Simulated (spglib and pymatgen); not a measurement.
Input:

```
MgCd
1.0
    3.31429     0.00000     0.00000
    0.00000     3.31429     0.00000
    0.00000     0.00000     3.83554
Mg Cd
1 1
Cartesian
  1.65715   1.65715   1.91777
  0.00000   0.00000   0.00000
```

What is the symmetry of this crystal? Give space group, standard cell and sites.

Tetragonal, point group 4/mmm, Pearson symbol tP2; the primitive cell holds 2 atoms. Sites, in one of the equivalent choices of origin:

Space group P4/mmm (No. 123); a = 3.3143 Å, b = 3.3143 Å, c = 3.8355 Å, α = 90.00°, β = 90.00°, γ = 90.00°

```tsv
atom	site	symmetry	x	y	z
Mg	1d	4/mmm	0.5000	0.5000	0.5000
Cd	1a	4/mmm	0.0000	0.0000	0.0000
```

Coordinates from mp-1039124 of the Materials Project (computed, not measured). Analysis: spglib and pymatgen, 0.01 Å.
